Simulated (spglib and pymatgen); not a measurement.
Space group R-3m, hexagonal axes (No. 166); a = b = 7.344 Å, c = 36.303 Å, α = β = 90.00°, γ = 120.00°

```csv
atom,site,symmetry,x,y,z
Cs,6c,3m,0.0000,0.0000,0.1259
Cs,6c,3m,0.0000,0.0000,0.2899
Li,6c,3m,0.0000,0.0000,0.4117
In,3a,-3m,0.0000,0.0000,0.0000
In,3b,-3m,0.0000,0.0000,0.5000
Cl,18h,.m,0.1629,0.3259,0.0402
Cl,18h,.m,0.0168,0.5084,0.1247
```

Question: List the strongest reflections for Cu Kα radiation (λ = 1.54184 Å).

Answer: Simulated powder pattern, Cu Kα, λ = 1.54184 Å (kinematic, ideal powder, no thermal factors, no anomalous dispersion; the 30 strongest lines at most, above 1 %, up to 2θ = 90°):

```
2θ (°)  d (Å)  I/Imax (%)          hkl
------  -----  ----------  -----------
14.64   6.050          14       (0006)
17.02   5.208          15   (1 0 -1 4)
18.55   4.784          44   (0 1 -1 5)
22.12   4.019          39   (1 0 -1 7)
24.09   3.694          31   (0 1 -1 8)
24.24   3.672         100   (1 1 -2 0)
28.31   3.153          22  (1 0 -1 10)
28.43   3.139          16   (1 1 -2 6)
29.53   3.025          27   (0 0 0 12)
30.69   2.913          89   (2 0 -2 5)
33.04   2.711          77   (0 2 -2 7)
34.44   2.604          24   (2 0 -2 8)
37.45   2.401          15  (0 1 -1 14)
37.60   2.392          33  (0 2 -2 10)
39.49   2.282          11   (1 2 -3 5)
41.40   2.181          13   (2 1 -3 7)
42.56   2.124          15   (1 2 -3 8)
42.65   2.120          23   (3 0 -3 0)
45.12   2.010          21  (2 0 -2 14)
45.24   2.004          16  (2 1 -3 10)
49.66   1.836          49   (2 2 -4 0)
51.55   1.773          19  (2 0 -2 17)
51.86   1.763          15  (1 2 -3 14)
56.16   1.638          15  (0 2 -2 19)
58.84   1.570          19  (2 2 -4 12)
59.52   1.553          12   (0 4 -4 5)
60.95   1.520          12   (4 0 -4 7)
66.90   1.399          12  (1 1 -2 24)
67.49   1.388          12   (4 1 -5 0)
82.65   1.167          21  (2 2 -4 24)
```

Coordinates from mp-571527 of the Materials Project (computed, not measured). (spglib and pymatgen; tolerance 0.01 Å.)
